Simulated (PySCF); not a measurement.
Gas-phase reaction: Sn₂O₂ + 2 SnH₄ + 3 O₂ ⇌ 4 Sn(OH)₂

Computed with PySCF (xtb for GFN2) and rigid-rotor harmonic-oscillator thermochemistry at 1 bar. † marks an energy on the PBE0/def2-TZVP geometry and frequencies; other levels use their own. Open shells (unrestricted): O₂ (multiplicity 3); the rest are closed-shell singlets. GFN2 has no spin-polarisation term. B3LYP is the form with VWN-RPA correlation. Sn: scalar-relativistic def2 core potential, no spin-orbit coupling. Sn₂O₂, Sn(OH)₂: computed as isolated molecules; such fragments, hydroxides, amides, oligomers or adducts are transient or little studied in the gas. The harmonic model lacks anharmonicity and excited electronic states, which grow with temperature; levels with a mode under 35 cm⁻¹ are left out. Internal rotation in Sn(OH)₂ is treated as a harmonic vibration of one conformer, which makes the entropy rough.

ΔH° and ΔS° at 298 K: B3LYP/def2-TZVP† -1495 kJ, -206 J/K; BLYP/def2-TZVP† -1479 kJ, -206 J/K; GFN2-xTB -2409 kJ, -174 J/K; M06-2X/def2-TZVP† -1617 kJ, -206 J/K.

**Question.** With the heat capacities included, give log10 K (1 bar) at 1000, 1200, 1400, 1600, 2500 K from B3LYP/def2-TZVP†, BLYP/def2-TZVP†, GFN2-xTB, M06-2X/def2-TZVP†.

**Answer.** 
| T (K) | B3LYP/def2-TZVP† | BLYP/def2-TZVP† | GFN2-xTB | M06-2X/def2-TZVP† |
|---|---|---|---|---|
| 1000 | 68.0 | 67.2 | 117.7 | 74.4 |
| 1200 | 55.1 | 54.4 | 96.9 | 60.4 |
| 1400 | 45.9 | 45.3 | 82.0 | 50.4 |
| 1600 | 38.9 | 38.4 | 70.9 | 42.9 |
| 2500 | 21.5 | 21.2 | 42.8 | 24.1 |
